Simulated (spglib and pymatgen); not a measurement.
Space group P-1 (No. 2); a = 6.630 Å, b = 8.583 Å, c = 10.475 Å, α = 86.46°, β = 86.42°, γ = 74.07°

```json
[
 {"atom": "Sc", "site": "2i", "symmetry": "1", "x": "0.0112", "y": "0.7556", "z": "0.2468"},
 {"atom": "Sc", "site": "2i", "symmetry": "1", "x": "0.5535", "y": "0.5439", "z": "0.1905"},
 {"atom": "Te", "site": "2i", "symmetry": "1", "x": "0.5437", "y": "0.0906", "z": "0.7014"},
 {"atom": "Te", "site": "2i", "symmetry": "1", "x": "0.8358", "y": "0.2021", "z": "0.3589"},
 {"atom": "Te", "site": "2i", "symmetry": "1", "x": "0.2652", "y": "0.3987", "z": "0.4809"},
 {"atom": "Te", "site": "2i", "symmetry": "1", "x": "0.7105", "y": "0.1198", "z": "0.0227"},
 {"atom": "Te", "site": "2i", "symmetry": "1", "x": "0.1419", "y": "0.3617", "z": "0.1001"},
 {"atom": "O", "site": "2i", "symmetry": "1", "x": "0.4482", "y": "0.1876", "z": "0.5220"},
 {"atom": "O", "site": "2i", "symmetry": "1", "x": "0.4795", "y": "0.6768", "z": "0.0169"},
 {"atom": "O", "site": "2i", "symmetry": "1", "x": "0.3044", "y": "0.2320", "z": "0.7773"},
 {"atom": "O", "site": "2i", "symmetry": "1", "x": "0.8588", "y": "0.4981", "z": "0.0884"},
 {"atom": "O", "site": "2i", "symmetry": "1", "x": "0.0662", "y": "0.2722", "z": "0.2801"},
 {"atom": "O", "site": "2i", "symmetry": "1", "x": "0.3204", "y": "0.7446", "z": "0.2903"},
 {"atom": "O", "site": "2i", "symmetry": "1", "x": "0.3354", "y": "0.5077", "z": "0.6159"},
 {"atom": "O", "site": "2i", "symmetry": "1", "x": "0.3531", "y": "0.9909", "z": "0.1178"},
 {"atom": "O", "site": "2i", "symmetry": "1", "x": "0.0258", "y": "0.3547", "z": "0.5671"},
 {"atom": "O", "site": "2i", "symmetry": "1", "x": "0.6479", "y": "0.2829", "z": "0.2273"},
 {"atom": "O", "site": "2i", "symmetry": "1", "x": "0.0493", "y": "0.8286", "z": "0.0530"},
 {"atom": "O", "site": "2i", "symmetry": "1", "x": "0.0789", "y": "0.0114", "z": "0.6978"},
 {"atom": "O", "site": "2i", "symmetry": "1", "x": "0.2298", "y": "0.5167", "z": "0.1847"}
]
```

Primitive lattice vectors (Å):
```
 6.6299   0.0000   0.0000
 2.3552   8.2533   0.0000
 0.6544   0.4863  10.4428
```

Task: Compute the reciprocal basis b1, b2, b3 (a_i·b_j = 2π δ_ij).

Result: rows in 1/Å:
```
 0.9477  -0.2704  -0.0468
 0.0000   0.7613  -0.0355
 0.0000   0.0000   0.6017
```

Zone volume 0.4341 Å⁻³.

Task: Reduce the Γ-centred 8×6×6 Monkhorst–Pack mesh by symmetry and time reversal: how many points are left?

Result: 148 of 288.

Structure: Materials Project mp-558571, relaxed with DFT. (spglib and pymatgen; tolerance 0.01 Å.)
